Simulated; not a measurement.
Troubleshooting the program: a failed run on a sheet of FeSb (4 atoms in the cell). The aim is a self-consistent single point with DFT, PBE, plane waves, default PAW files.

Cell that was meant: a = 3.9260 Å, b = 3.9260 Å, c = 18.9248 Å, α = 90.00°, β = 90.00°, γ = 120.00°.

Part of the input:

Input for the program:
```yaml
    - { symbol: Sb, position: [0.333333, 0.666667, 0.369886] }
    - { symbol: Sb, position: [0.333333, 0.666667, 0.630114] }
kpoints:
  mp_grid: { grid: [7, 7, 1], shift: [1, 1, 0] }
hamiltonian:
  xc: pbe
  pseudopotentials: { kind: paw }
```

Log, with long lists cut:

```
Error: invalid value for `kpoints.mp_grid.shift`: each number counts steps of the mesh from Γ, half a step is 0.5 and a whole step moves no point: type 0.5 for a flag of 1, and leave whole steps out of any other number: each must be finite and in (-1, 1); got [1, 1, 0]
```

Problem. From the messages shown, name the fault and mend the input.

Solution. The fault is a mesh shift typed as a flag of 1. The shift is counted in steps of the mesh here, so half a step is 0.5; the flag 1 belongs to another code's convention. To fix it, type 0.5 for half a step, or no shift. The program stopped before any SCF iteration.

An input that runs soundly differs in these lines (not the only fix; some lines may just follow from the change or write a value another way):
```diff
-  mp_grid: { grid: [7, 7, 1], shift: [1, 1, 0] }
+  mp_grid: { grid: [7, 7, 1] }
```

With that input, the run converged in 14 iterations: free energy E − TS (on the zero of these files) -21926.3236 eV; Fermi level (on the code's own zero) 0.99 eV; pressure averaged over the cell with its vacuum -1.53 GPa; largest force (vector length) 1.509 eV/Å; size of the cell's spin moment 4.04 μB (DFT, PBE, plane waves, default PAW files).

On the sound input: the starting cell was generated: these elements placed on a structure prototype, without a prior relaxation; it need not be a known phase or ordering of this composition. Its lattice was rescaled in the plane by a random factor within 2.5 % of one. The magnetic order is the one reached from the typed start; others were not searched systematically. Forces in this geometry exceed 1 eV/Å.

These are the values that this program gave, and no reference: magnetic slabs can end in a higher state.
